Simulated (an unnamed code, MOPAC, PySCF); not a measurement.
Breaking a bond: Zr(OH)4, H4O4Zr, SMILES [OH][Zr]([OH])([OH])[OH]. The Zr1–O8 bond (Zr1 also carries O, O, O; O8 carries H) is stretched with both fragments frozen at the PBE0/def2-TZVP, def2 effective core potentials past Kr optimised geometry.

- PM6, restricted, heats of formation (MOPAC)
- RHF/3-21G = restricted Hartree-Fock/3-21G in PySCF
- UKS-B3LYP = unrestricted B3LYP/def2-TZVP, def2 effective core potentials past Kr run with the unnamed code
- UKS-PBE = unrestricted PBE/def2-TZVP, def2 effective core potentials past Kr (unnamed code)

Energies are in kcal/mol, each relative to the lowest point of its own curve near equilibrium.

```
R / Å    PM6  RHF/3-21G  UKS-B3LYP  UKS-PBE
-----  -----  ---------  ---------  -------
1.57    66.8       78.0       74.5     73.2
1.68    28.5       29.6       30.8     30.3
1.80     7.0        5.4        7.6      7.5
1.89     0.7        0.0        0.9      0.9
1.93     0.0        0.0        0.0      0.0
2.01       ?        3.1        0.9        ?
2.08     5.1        8.4        3.9      3.7
2.18       ?       18.4       10.6     10.1
2.34    28.7       37.6       24.2     23.1
2.53       ?       61.8       41.8     39.9
2.85    75.7       99.5       69.3     65.9
3.14    93.0      128.2       89.7     84.9
3.53   108.3          ?      108.0    102.2
4.08   122.2          ?      118.3    113.2
4.78   134.4      204.3      123.2    118.8
5.55   143.9      217.2      125.3    121.4
```

Task: Some entries are withheld; supply them.

Result: 
- 2.01, PM6: 1.4
- 2.01, UKS-PBE: 0.8
- 2.18, PM6: 12.9
- 2.53, PM6: 48.3
- 3.53, RHF/3-21G: 158.2
- 4.08, RHF/3-21G: 185.2

The restricted form behind PM6, RHF/3-21G keeps the bonding electrons paired and can't separate into open-shell fragments. The unrestricted determinant behind UKS-B3LYP is spin-contaminated at 3.53 to 5.55 Å (<S²> up to 0.8, against 0.00 for a pure singlet). The unrestricted determinant behind UKS-PBE is spin-contaminated at 3.53 to 5.55 Å (<S²> up to 0.7, against 0.00 for a pure singlet).
